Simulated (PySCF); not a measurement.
Gas-phase reaction: CF3 + Cl → CClF3

Computed with PySCF and rigid-rotor harmonic-oscillator thermochemistry at 1 bar. 'Table' is the NASA 1993 thermochemical table (part measured, part estimated). † marks an energy on the PBE0/def2-TZVP geometry and frequencies; other levels use their own. Open shells (unrestricted): CF3 (multiplicity 2), Cl (multiplicity 2); the rest are closed-shell singlets. Spin-orbit splitting is ignored; it lowers the true energy and changes the entropy of Cl. The table's entry may be an old estimate for CF3, CClF3 (not checked at source).

```
level              ΔH°(298 K), kJ
-----------------  --------------
table                      -358.9
BLYP/def2-TZVP†               ___
HF/def2-TZVP†              -218.7
M06-2X/def2-TZVP†             ___
PBE/def2-SVP                  ___
PBE0/def2-QZVP†            -354.3
PBE0/def2-SVP†             -360.2
```

Task: Some entries are withheld; supply them.

Result: 
- BLYP/def2-TZVP†, ΔH°(298 K), kJ: -330.5
- M06-2X/def2-TZVP†, ΔH°(298 K), kJ: -364.4
- PBE/def2-SVP, ΔH°(298 K), kJ: -373.8
